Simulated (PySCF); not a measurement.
Gas-phase reaction: GeF2 + SF2 ⇌ GeS + 2 F2

Energies from PySCF (xtb for GFN2), thermal terms from the rigid-rotor harmonic-oscillator model, ideal gas at 1 bar. † marks an energy on the PBE0/def2-TZVP geometry and frequencies; other levels use their own. MP2 freezes the core. 6-31G* has spherical d functions here. All species are closed-shell singlets. B3LYP is the form with VWN-RPA correlation. Ge: all electrons, no relativistic terms. MP2 isn't extrapolated to the basis-set limit; its ΔH°(298 K) is 877.8 kJ in def2-SVP and 958.0 kJ in def2-TZVPP. The harmonic model lacks anharmonicity and excited electronic states, which grow with temperature; levels with a mode under 35 cm⁻¹ are left out.

| level | ΔE electronic, kJ | ΔH°(298 K), kJ | ΔS°(298 K), J/K | ΔG°(1400 K), kJ |
|---|---|---|---|---|
| B3LYP/6-31G* | 861 | 859 | 110 | 707 |
| B3LYP/def2-TZVP† | 932 | 931 | 111 | 778 |
| BLYP/def2-TZVP† | 896 | 894 | 111 | 742 |
| GFN2-xTB | 943 | 941 | 102 | 801 |
| M06-2X/def2-TZVP† | 990 | 988 | 111 | 836 |
| MP2/def2-SVP† | 879 | 878 | 111 | 726 |
| PBE/def2-TZVP† | 897 | 895 | 111 | 743 |
| PBE0/def2-QZVP† | 945 | 944 | 111 | 792 |
| PBE0/def2-SVP† | 867 | 865 | 111 | 713 |
| PBE0/def2-TZVP | 931 | 929 | 111 | 777 |
| r2SCAN/def2-TZVP† | 931 | 929 | 111 | 777 |
ΔH° is lowest at B3LYP/6-31G* and highest at M06-2X/def2-TZVP†. No reference value is set beside these.
